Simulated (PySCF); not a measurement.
Gas-phase reaction: 3 H2CSiH2 + C3H4 (cyclic) → H3SiCCH + 2 vinylsilane

Method: PySCF energies plus ideal-gas RRHO corrections (1 bar). † marks an energy on the PBE0/def2-TZVP geometry and frequencies; other levels use their own. MP2 and CCSD(T) freeze the core. 6-31G* has spherical d functions here. All species are closed-shell singlets. H2CSiH2: computed as isolated molecules; such fragments, hydroxides, amides, oligomers or adducts are transient or little studied in the gas. MP2 isn't extrapolated to the basis-set limit. CCSD(T) isn't extrapolated to the basis-set limit.

```csv
level,"ΔH°(298 K), kJ"
CCSD(T)/def2-SVP†,-432
CCSD(T)/def2-TZVPP†,(withheld)
HF/6-31G*,-539
MP2/def2-SVP†,(withheld)
r2SCAN/def2-TZVP†,-421
LDA/def2-TZVP†,(withheld)
```

**Question.** Some entries are withheld; supply them.

**Answer.** 
- CCSD(T)/def2-TZVPP†, ΔH°(298 K), kJ: -441
- MP2/def2-SVP†, ΔH°(298 K), kJ: -442
- LDA/def2-TZVP†, ΔH°(298 K), kJ: -383
